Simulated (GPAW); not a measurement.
# How the functional moves the magnetism of 1 ML Fe on Cu(111), fcc site, 2 substrate layers, part 2 of 2

Two starts of 1 ML Fe on Cu(111), fcc site, 2 substrate layers are run at each set of the functional. What moves?

GPAW 26.7.0; several functionals; plane waves with GPAW's PAW setups, scalar-relativistic.

So far, largest spin moment in the augmentation sphere (μB): step 2 (rung 1 (LDA), start ferro +) 2.40; step 3 (rung 1 (LDA), start antiferro q=(0,1/2,0) +-) 2.33; step 4 (rung 2 (revPBE), start ferro +) 2.59; step 5 (rung 2 (revPBE), start antiferro q=(0,1/2,0) +-) 2.51; step 6 (rung 3 (PBE), start ferro +) 2.55.

## (7) Set 3 (PBE), start antiferro q=(0,1/2,0) +-

Level of this step: PBE; plane waves with GPAW's PAW setups, scalar-relativistic (GPAW).

The input, order2.py:

```python
import json
import numpy as np
from ase import Atoms
from ase.parallel import paropen, parprint
from gpaw import GPAW

atoms = Atoms(['Cu', 'Cu', 'Cu', 'Cu', 'Fe', 'Fe'],
    cell=[[2.556191, 0.0, 0.0],
         [-2.556192, 4.427452, 0.0],
         [0.0, 0.0, 18.15204]],
    scaled_positions=[[0.0, 0.0, 0.385632],
         [0.0, 0.5, 0.385632],
         [0.666667, 0.1666665, 0.500612],
         [0.666667, 0.6666665, 0.500612],
         [0.333333, 0.3333335, 0.614368],
         [0.333333, 0.8333335, 0.614368]],
    pbc=True,
    magmoms=[0.0, 0.0, 0.0, 0.0, 2.8, -2.8])
atoms.calc = GPAW(mode={'name': 'pw', 'ecut': 550},
    xc='PBE',
    kpts={'size': (12, 6, 1), 'gamma': True},
    occupations={'name': 'fermi-dirac', 'width': 0.1},
    convergence={'density': 1e-05, 'energy': 1e-05},
    maxiter=200,
    symmetry={'tolerance': 1e-4},
    txt='order2.txt')
e = atoms.get_potential_energy(force_consistent=True)
res = {'free_energy': e, 'energy_sigma0': atoms.get_potential_energy(), 'fermi_energy': atoms.calc.get_fermi_level()}
res['moments'] = atoms.get_magnetic_moments().tolist()
res['total'] = atoms.get_magnetic_moment()
parprint('site moments (muB):', np.round(res['moments'], 3))
parprint(f"total moment: {res['total']:.3f} muB")
parprint(f'free energy: {e:.6f} eV')
atoms.calc.write('order2.gpw')
with paropen('results.json', 'w') as f:
    json.dump(res, f)
```

Launch:

```console
> OMP_NUM_THREADS=1 mpirun -n 4 gpaw python order2.py > order2.log
```

Numbers of over 12 decimals in the logs are rounded to 6 here.

Output:

```text
site moments (muB): [ 2.000e-03 -2.000e-03  2.600e-02 -2.600e-02  2.476e+00 -2.476e+00]
total moment: 0.000 muB
free energy: -29.634577 eV

--- order2.txt ---
Input parameters:
  mode=PW(ecut=550),
  convergence={'density': 1e-05, 'energy': 1e-05},
  kpts=MonkhorstPack(size=(12, 6, 1), gamma=True),
  maxiter=200,
  occupations=Occupations(name='fermi-dirac', width=0.1),
  symmetry=Symmetry(tolerance=0.0001),
[...]
|         25 |        -1.581 |     1.000 |        -1.581 |     1.000 |
|         26 |        -1.414 |     1.000 |        -1.414 |     1.000 |
[...]
|         36 |         2.082 |     0.000 |         2.082 |     0.000 |
|         37 |         4.203 |     0.000 |         4.203 |     0.000 |
|         38 |         4.829 |     0.000 |         4.829 |     0.000 |
|         39 |         4.937 |     0.000 |         4.937 |     0.000 |

No gap
No difference between direct/indirect transitions

[key lines of the parts left out:]
Free energy:     -29.634577
Converged in 23 steps
dipole moment: (-6.274767, -9.209750, -0.019018)  # |e|*Ang
Fermi level: -0.020
```

It took 1.9 min on 4 MPI ranks of Intel Xeon Platinum 8488C (Sapphire Rapids), shared host; peak memory 1.4 GiB.

This step gave:

* magnetization: 0 μB
* final state: antiferromagnetic
* largest moment: 2.476 μB

This start lies +92.1 meV a seeded atom from the first, a change of -0.9 meV since set 2; its largest moment is 2.48 μB.

## (8) Set 4 (RPBE), start ferro +

The input, order1.py:

```python
import json
import numpy as np
from ase import Atoms
from ase.parallel import paropen, parprint
from gpaw import GPAW

atoms = Atoms(['Cu', 'Cu', 'Fe'],
    cell=[[2.556191, 0.0, 0.0],
         [-1.278096, 2.213726, 0.0],
         [0.0, 0.0, 18.15204]],
    scaled_positions=[[0.0, 0.0, 0.385632],
         [0.666667, 0.333333, 0.500612],
         [0.333333, 0.666667, 0.614368]],
    pbc=True,
    magmoms=[0.0, 0.0, 2.8])
atoms.calc = GPAW(mode={'name': 'pw', 'ecut': 550},
    xc='RPBE',
    kpts={'size': (12, 12, 1), 'gamma': True},
    occupations={'name': 'fermi-dirac', 'width': 0.1},
    convergence={'density': 1e-05, 'energy': 1e-05},
    maxiter=200,
    symmetry={'tolerance': 1e-4},
    txt='order1.txt')
e = atoms.get_potential_energy(force_consistent=True)
res = {'free_energy': e, 'energy_sigma0': atoms.get_potential_energy(), 'fermi_energy': atoms.calc.get_fermi_level()}
res['moments'] = atoms.get_magnetic_moments().tolist()
res['total'] = atoms.get_magnetic_moment()
parprint('site moments (muB):', np.round(res['moments'], 3))
parprint(f"total moment: {res['total']:.3f} muB")
parprint(f'free energy: {e:.6f} eV')
atoms.calc.write('order1.gpw')
with paropen('results.json', 'w') as f:
    json.dump(res, f)
```

Launch:

```console
> OMP_NUM_THREADS=1 mpirun -n 4 gpaw python order1.py > order1.log
```

Output:

```text
site moments (muB): [-0.022  0.029  2.6  ]
total moment: 2.582 muB
free energy: -13.618830 eV

--- order1.txt ---
Input parameters:
  mode=PW(ecut=550),
  convergence={'density': 1e-05, 'energy': 1e-05},
  kpts=MonkhorstPack(size=(12, 12, 1), gamma=True),
  maxiter=200,
  occupations=Occupations(name='fermi-dirac', width=0.1),
  symmetry=Symmetry(tolerance=0.0001),
  xc=XC(name='RPBE')

Diagonalizing LCAO Hamiltonian
[...]
|         11 |        -1.934 |     1.000 |        -1.695 |     1.000 |
|         12 |        -1.934 |     1.000 |        -1.695 |     1.000 |
[...]
|         20 |         4.765 |     0.000 |         4.751 |     0.000 |
|         21 |         5.598 |     0.000 |         5.713 |     0.000 |
|         22 |         7.802 |     0.000 |         7.825 |     0.000 |
|         23 |         8.041 |     0.000 |         8.197 |     0.000 |

No gap
No difference between direct/indirect transitions

[key lines of the parts left out:]
Free energy:     -13.618830
Converged in 23 steps
dipole moment: (-3.128597, -4.585195, -0.017933)  # |e|*Ang
Fermi level: 0.134
```

It took 20 s on 4 MPI ranks; peak memory 0.86 GiB.

This step gave:

| Quantity | Value |
| --- | --- |
| magnetization | 2.582 μB |
| final state | ferromagnetic |
| largest moment | 2.600 μB |

The largest moment moves by +0.05 μB from set 3, at 1.1 times its CPU time.

## (9) Set 4 (RPBE), start antiferro q=(0,1/2,0) +-

order2.py is the script of step 7 with these lines changed:

```diff
@@ -19,3 +19,3 @@
 atoms.calc = GPAW(mode={'name': 'pw', 'ecut': 550},
-    xc='PBE',
+    xc='RPBE',
     kpts={'size': (12, 6, 1), 'gamma': True},
```

Launch:

```console
> OMP_NUM_THREADS=1 mpirun -n 4 gpaw python order2.py > order2.log
```

Output:

```text
site moments (muB): [ 2.000e-03 -2.000e-03  2.600e-02 -2.600e-02  2.523e+00 -2.523e+00]
total moment: 0.000 muB
free energy: -27.049253 eV

--- order2.txt ---
Input parameters:
  mode=PW(ecut=550),
  convergence={'density': 1e-05, 'energy': 1e-05},
  kpts=MonkhorstPack(size=(12, 6, 1), gamma=True),
  maxiter=200,
  occupations=Occupations(name='fermi-dirac', width=0.1),
  symmetry=Symmetry(tolerance=0.0001),
[...]
|         25 |        -1.444 |     1.000 |        -1.444 |     1.000 |
|         26 |        -1.312 |     1.000 |        -1.312 |     1.000 |
[...]
|         36 |         2.238 |     0.000 |         2.238 |     0.000 |
|         37 |         4.151 |     0.000 |         4.151 |     0.000 |
|         38 |         4.739 |     0.000 |         4.739 |     0.000 |
|         39 |         5.124 |     0.000 |         5.124 |     0.000 |

No gap
No difference between direct/indirect transitions

[key lines of the parts left out:]
Free energy:     -27.049253
Converged in 25 steps
dipole moment: (-6.265128, -9.179126, -0.018690)  # |e|*Ang
Fermi level: 0.149
```

Run time: 2.1 min. Hardware: 4 MPI ranks; peak memory 1.4 GiB.

Numbers from this step:

| Item | Value |
| --- | --- |
| magnetization | 0 μB |
| final state | antiferromagnetic |
| largest moment | 2.523 μB |

This start lies +94.2 meV a seeded atom from the first, a change of +2.1 meV since set 3; its largest moment is 2.52 μB.

## (10) Set 5 (TPSS), start ferro +

order1.py is the script of step 8 with these lines changed:

```diff
@@ -16,3 +16,3 @@
 atoms.calc = GPAW(mode={'name': 'pw', 'ecut': 550},
-    xc='RPBE',
+    xc='TPSS',
     kpts={'size': (12, 12, 1), 'gamma': True},
@@ -21,2 +21,3 @@
     maxiter=200,
+    eigensolver='davidson',
     symmetry={'tolerance': 1e-4},
```

Launch:

```console
> OMP_NUM_THREADS=1 mpirun -n 4 gpaw python order1.py > order1.log
```

Output:

```text
site moments (muB): [-0.019  0.032  2.647]
total moment: 2.664 muB
free energy: -37.060307 eV

--- order1.txt ---
Input parameters:
  mode=PW(ecut=550),
  convergence={'density': 1e-05, 'energy': 1e-05},
  eigensolver=Davidson(niter=2),
  kpts=MonkhorstPack(size=(12, 12, 1), gamma=True),
  maxiter=200,
  occupations=Occupations(name='fermi-dirac', width=0.1),
  symmetry=Symmetry(tolerance=0.0001),
  xc=XC(name='TPSS')

[...]
|         11 |        -2.130 |     1.000 |        -1.812 |     1.000 |
|         12 |        -2.130 |     1.000 |        -1.812 |     1.000 |
[...]
|         20 |         4.885 |     0.000 |         4.900 |     0.000 |
|         21 |         5.602 |     0.000 |         5.750 |     0.000 |
|         22 |         7.834 |     0.000 |         7.871 |     0.000 |
|         23 |         8.013 |     0.000 |         8.216 |     0.000 |

No gap
No difference between direct/indirect transitions

[key lines of the parts left out:]
Free energy:     -37.060307
Converged in 80 steps
dipole moment: (-3.145573, -4.617049, -0.014342)  # |e|*Ang
Fermi level: -0.003
```

The job ended after 2.2 min (4 MPI ranks; peak memory 1.1 GiB).

Numbers from this step:

```yaml
magnetization: 2.664 μB
final_state: ferromagnetic
largest_moment: 2.647 μB
```

The largest moment moves by +0.05 μB from set 4, at 6.9 times its CPU time.

## (11) Set 5 (TPSS), start antiferro q=(0,1/2,0) +-

order2.py is the script of step 9 with these lines changed:

```diff
@@ -19,3 +19,3 @@
 atoms.calc = GPAW(mode={'name': 'pw', 'ecut': 550},
-    xc='RPBE',
+    xc='TPSS',
     kpts={'size': (12, 6, 1), 'gamma': True},
@@ -24,2 +24,3 @@
     maxiter=200,
+    eigensolver='davidson',
     symmetry={'tolerance': 1e-4},
```

Launch:

```console
> OMP_NUM_THREADS=1 mpirun -n 4 gpaw python order2.py > order2.log
```

Output:

```text
site moments (muB): [ 2.000e-03 -2.000e-03  2.800e-02 -2.800e-02  2.546e+00 -2.546e+00]
total moment: 0.000 muB
free energy: -73.941049 eV

--- order2.txt ---
Input parameters:
  mode=PW(ecut=550),
  convergence={'density': 1e-05, 'energy': 1e-05},
  eigensolver=Davidson(niter=2),
  kpts=MonkhorstPack(size=(12, 6, 1), gamma=True),
  maxiter=200,
  occupations=Occupations(name='fermi-dirac', width=0.1),
[...]
|         25 |        -1.621 |     1.000 |        -1.621 |     1.000 |
|         26 |        -1.500 |     1.000 |        -1.499 |     1.000 |
[...]
|         36 |         2.077 |     0.000 |         2.077 |     0.000 |
|         37 |         4.259 |     0.000 |         4.259 |     0.000 |
|         38 |         4.884 |     0.000 |         4.884 |     0.000 |
|         39 |         4.983 |     0.000 |         4.983 |     0.000 |

No gap
No difference between direct/indirect transitions

[key lines of the parts left out:]
Free energy:     -73.941049
Converged in 30 steps
dipole moment: (-6.295199, -9.243785, -0.018080)  # |e|*Ang
Fermi level: -0.003
```

Elapsed: 5.4 min, on 4 MPI ranks; peak memory 1.9 GiB.

Numbers from this step:

```
magnetization  : 0 μB
final state    : antiferromagnetic
largest moment : 2.546 μB
```

This start lies +89.8 meV a seeded atom from the first, a change of -4.4 meV since set 4; its largest moment is 2.55 μB.

## (12) The sets together

List, by row:

| set | functional | state from the first start | state from the second start | second less first (meV a seeded atom) | moment, first (μB) | moment, second (μB) | CPU time (s) |
| --- | --- | --- | --- | --- | --- | --- | --- |
| 1 | LDA | ferromagnetic | antiferromagnetic | 93.1 | 2.402 | 2.332 | 511 |
| 2 | revPBE | ferromagnetic | antiferromagnetic | 93.01 | 2.586 | 2.512 | 562.8 |
| 3 | PBE | ferromagnetic | antiferromagnetic | 92.06 | 2.548 | 2.476 | 531.9 |
| 4 | RPBE | ferromagnetic | antiferromagnetic | 94.2 | 2.6 | 2.523 | 584.6 |
| 5 | TPSS | ferromagnetic | antiferromagnetic | 89.78 | 2.647 | 2.546 | 1823 |

## (13) Outcome

| Quantity | Value |
| --- | --- |
| range of the moment in the table, first start | 2.40 to 2.65 μB |
| range of CPU time | 8.5 min to 30 min |
| range of the energy difference | 89.8 to 94.2 meV a seeded atom |

What this shows: For the first start the functionals give moments from 2.40 to 2.65 μB and energy differences from 89.8 to 94.2 meV a seeded atom; all use the same cell, so differences in their own lattice constants don't enter. The first start ends lower on every set of the table.

[Logs and program files are shortened in this print: banners, set-up blocks, solver, clock and traceback lines can be left out without a mark of their own.]

[Logs are printed without paths, hosts, clocks, repeated set-up lines and the standing remarks that a program may print on its own settings, such as how far it seeks lower states.]

[Hosts, paths, dates, database ids (printed as entryN), source tags and the programs' standing remarks are cut or masked in the printed files.]

[Where a cell is said to come from a database of computed structures, the database is the Materials Project.]
